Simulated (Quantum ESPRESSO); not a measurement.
```
K2LiScCl6
1.0
    0.00000     5.06300     5.06300
    5.06300     0.00000     5.06300
    5.06300     5.06300     0.00000
K Li Sc Cl
2 1 1 6
Direct
  0.75000   0.75000   0.75000
  0.25000   0.25000   0.25000
  0.50000   0.50000   0.50000
  0.00000   0.00000   0.00000
  0.74978   0.25022   0.25022
  0.25022   0.74978   0.74978
  0.25022   0.74978   0.25022
  0.74978   0.25022   0.74978
  0.25022   0.25022   0.74978
  0.74978   0.74978   0.25022
```
The cell was made here from a computed Materials Project entry: Cl5 and its equivalents moved by 0.04 Å along (1.00, 0.00, 0.00), space group kept. The parent is K2LiScCl6 in Fm-3m; whether this form has been observed was not checked. Stability against distortions was not tested. The run has no spin polarisation.

A lattice sum over point charges, one formal value an element (K +1, Li +1, Sc +3, Cl -1), with no Sternheimer factor, costs far less than a self-consistent run. Taken along the main axis of each site's self-consistent tensor, it gives:

```
site                          V along that axis, point charges (a.u.)
----------------------------  ---------------------------------------
Cl (atoms 5, 6, 7, 8, 9, 10)                                    0.049
```

Task: How do the values of the PAW reconstruction of the field gradient on a scalar-relativistic PBE ground state (a modified build of Quantum ESPRESSO, JTH datasets) compare?

Result: 
| site | Vzz, PAW (a.u.) | PAW over point charges |
|---|---|---|
| Cl | 0.662 | 14 |
  Cores are frozen. Against all-electron runs on small test molecules, this scheme's |Vzz| missed by −3 to −9 % on Cl.
